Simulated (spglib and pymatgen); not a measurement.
# RbBi₂: one structure

Space group Fd-3m, origin choice 1 (No. 227); a = b = c = 9.603 Å, α = β = γ = 90.00°

```json
[
 {"atom": "Rb", "site": "8b", "symmetry": "-43m", "x": "0.5000", "y": "0.5000", "z": "0.5000"},
 {"atom": "Bi", "site": "16c", "symmetry": ".-3m", "x": "0.1250", "y": "0.1250", "z": "0.1250"}
]
```

### Question
Which reflections appear in the electron diffraction pattern down [100]?

### Answer
one of each Friedel pair, out to 0.66 1/Å (kinematic intensities, thin crystal, no double diffraction; above 0.5 % of the strongest):

```csv
hkl,g (1/Å),d (Å),I (%)
022,0.295,3.395,16
0 2 -2,0.295,3.395,16
040,0.417,2.401,53
004,0.417,2.401,53
044,0.589,1.698,100
0 4 -4,0.589,1.698,100
062,0.659,1.518,3.9
0 6 -2,0.659,1.518,3.9
026,0.659,1.518,3.9
0 2 -6,0.659,1.518,3.9
```

Structure: Materials Project mp-23253, relaxed with DFT. Worked out with spglib and pymatgen to 0.01 Å.
